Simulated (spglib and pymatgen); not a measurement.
# Se: a form to analyse

```cif
data_Se32
_chemical_formula_sum 'Se32'
_space_group_name_H-M_alt 'P21/c'
_space_group_IT_number 14
_space_group_name_Hall '-P 2ybc'
_cell_length_a 9.26334
_cell_length_b 9.58286
_cell_length_c 14.96442
_cell_angle_alpha 90.000
_cell_angle_beta 127.684
_cell_angle_gamma 90.000
loop_
_atom_site_label
_atom_site_type_symbol
_atom_site_symmetry_multiplicity
_atom_site_Wyckoff_symbol
_atom_site_fract_x
_atom_site_fract_y
_atom_site_fract_z
_atom_site_occupancy
Se1 Se 4 e 0.07950 0.98860 0.26170 1
Se2 Se 4 e 0.06300 0.15630 0.14180 1
Se3 Se 4 e 0.21940 0.86470 0.03700 1
Se4 Se 4 e 0.41730 0.69390 0.05330 1
Se5 Se 4 e 0.39760 0.30930 0.48030 1
Se6 Se 4 e 0.51570 0.22910 0.16770 1
Se7 Se 4 e 0.68930 0.03120 0.27060 1
Se8 Se 4 e 0.00680 0.59670 0.13730 1
```

**Question.** Compute the powder pattern for Cu Kα radiation (λ = 1.54184 Å).

**Answer.** Simulated powder pattern, Cu Kα, λ = 1.54184 Å (kinematic, ideal powder, no thermal factors, no anomalous dispersion; the 30 strongest lines at most, above 1 %, up to 2θ = 90°):

```tsv
2θ (°)	d (Å)	I/Imax (%)	hkl
19.99	4.442	53	(021)+(111)
20.14	4.410	18	(-1 1 3)
21.31	4.170	37	(-2 1 2)
22.16	4.011	94	(120)
22.54	3.944	16	(-2 1 1)
22.67	3.922	17	(-2 1 3)
23.89	3.725	82	(022)
24.28	3.665	28	(200)
24.39	3.650	18	(013)
24.42	3.644	38	(102)
24.52	3.631	28	(-2 0 4)
25.84	3.449	17	(-1 2 3)
26.32	3.385	39	(-1 1 4)
27.78	3.212	44	(-2 2 1)
27.88	3.200	100	(-2 2 3)
28.95	3.084	19	(031)
31.06	2.879	43	(211)
31.34	2.854	23	(-2 1 5)
31.63	2.829	44	(014)
35.34	2.540	17	(-3 2 2)
38.89	2.316	27	(-4 0 4)
43.64	2.074	26	(-3 3 5)
46.33	1.960	25	(321)
48.77	1.867	24	(-3 4 4)
49.17	1.853	16	(-1 5 2)
50.54	1.806	18	(-3 4 1)
51.81	1.765	20	(233)
52.11	1.755	19	(-2 3 7)
54.51	1.683	17	(-5 0 2)
55.86	1.646	19	(-5 1 8)
```

Coordinates from mp-542461 of the Materials Project (computed, not measured). Analysis: spglib and pymatgen, 0.01 Å.
